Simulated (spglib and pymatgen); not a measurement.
Sr2GaGeN: monoclinic, a = 6.9618 Å, b = 4.1027 Å, c = 8.8156 Å, α = 90.00°, β = 108.57°, γ = 90.00°.

Problem. Compute d for (110) and (-1 3 3) and their interplanar angle.

Solution. d(110) = 3.484 Å, d(-1 3 3) = 1.239 Å, angle between normals 41.9°; both lie in the zone [3 -3 4].

Problem. Compute d for (-1 0 3) and (123) and their interplanar angle.

Solution. d(-1 0 3) = 2.921 Å, d(123) = 1.535 Å, angle between normals 61.6°; both lie in the zone [-3 3 -1].

Problem. Give the spacings of the planes (023) and (011) and the angle between them.

Solution. d(023) = 1.652 Å, d(011) = 3.683 Å, angle between normals 10.2°; both lie in the zone [-1 0 0].

Coordinates from mp-867219 of the Materials Project (computed, not measured). By spglib and pymatgen, symprec 0.01 Å.
